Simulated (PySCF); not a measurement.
**One reaction down a group: F, Cl, Br, I**

The same gas-phase reaction for F, Cl, Br, I:
- 3 BH + 3 HF → BF3 + B2H6
- 3 BH + 3 HCl → BCl3 + B2H6
- 3 BH + 3 HBr → BBr3 + B2H6
- 3 BH + 3 HI → BI3 + B2H6

Computed with PySCF and rigid-rotor harmonic-oscillator thermochemistry at 1 bar. † marks an energy on the PBE0/def2-TZVP geometry and frequencies; other levels use their own. All species are closed-shell singlets. B3LYP is the form with VWN-RPA correlation. I: scalar-relativistic def2 core potential, no spin-orbit coupling. Br: all electrons, no relativistic terms. The harmonic model lacks anharmonicity and excited electronic states, which grow with temperature; levels with a mode under 35 cm⁻¹ are left out. Soft modes under 120 cm⁻¹ make the harmonic entropy rough for BI3.

ΔH°(298 K) in kJ, by level:

```csv
level,F,Cl,Br,I
ωB97M-V/def2-TZVP†,-1669.4,-1461.3,-1419.0,-1366.9
PBE/def2-SVP,-1849.8,-1606.2,-1544.4,-1490.9
r2SCAN/def2-TZVP†,-1782.8,-1573.0,-1533.0,-1486.2
B3LYP/def2-TZVP†,-1666.6,-1441.0,-1394.9,-1341.0
PBE0/def2-SVP†,-1827.7,-1595.0,-1534.7,-1482.0
```

At ωB97M-V/def2-TZVP†, ΔH° rises from F to I, over a range of 302.5 kJ; the steps are +208.1, +42.3, +52.1 kJ. 5 of the 5 levels shown give the same order. The levels scatter most for F (183.2 kJ between the highest and the lowest) and least for Br (149.5 kJ). ΔS°(298 K) runs from -554.5 to -549.2 J/K, so TΔS° at 298 K spreads over 1.6 kJ among the members, against 302.5 kJ for ΔH°.

Free energies at ωB97M-V/def2-TZVP†:

| member | ΔS°(298 K), J/K | ΔG°(298 K), kJ | ΔG°(2000 K), kJ | ΔG° changes sign |
|---|---|---|---|---|
| F | -549.2 | -1506 | -541 | none from 298 to 2500 K |
| Cl | -553.7 | -1296 | -337 | none from 298 to 2500 K |
| Br | -554.5 | -1254 | -297 | none from 298 to 2500 K |
| I | -552.9 | -1202 | -249 | 2000 to 2500 K |

The NASA 1993 table holds none of these reactions whole; the comparison is among the levels.
